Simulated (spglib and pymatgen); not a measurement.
**Zr6Be15Ni8 in Fm-3m**

Space group Fm-3m (No. 225); a = b = c = 11.0184 Å, α = β = γ = 90.00°

```tsv
atom	site	symmetry	x	y	z
Zr	24e	4m.m	0.0000	0.0000	0.2125
Be	32f	.3m	0.1775	0.1775	0.1775
Be	24d	m.mm	0.0000	0.2500	0.2500
Be	4b	m-3m	0.5000	0.5000	0.5000
Ni	32f	.3m	0.3757	0.3757	0.3757
```

Do the factor-group analysis of the Γ-point phonons.

Point group m-3m, 29 atoms in the primitive cell, 87 modes. Γ = 3A1g + 3Eg + 3T1g + 5T2g + 3A2u + 3Eu + 10T1u + 5T2u. Acoustic: T1u. IR active: 9T1u. Raman active: 3A1g + 3Eg + 5T2g. Silent: 3T1g + 3A2u + 3Eu + 5T2u. (Labels as in phonopy's character tables, standard setting.)

The structure is the DFT-relaxed one (GGA, GGA+U or r2SCAN) of Materials Project entry mp-1207425. Analysis: spglib and pymatgen, 0.01 Å.
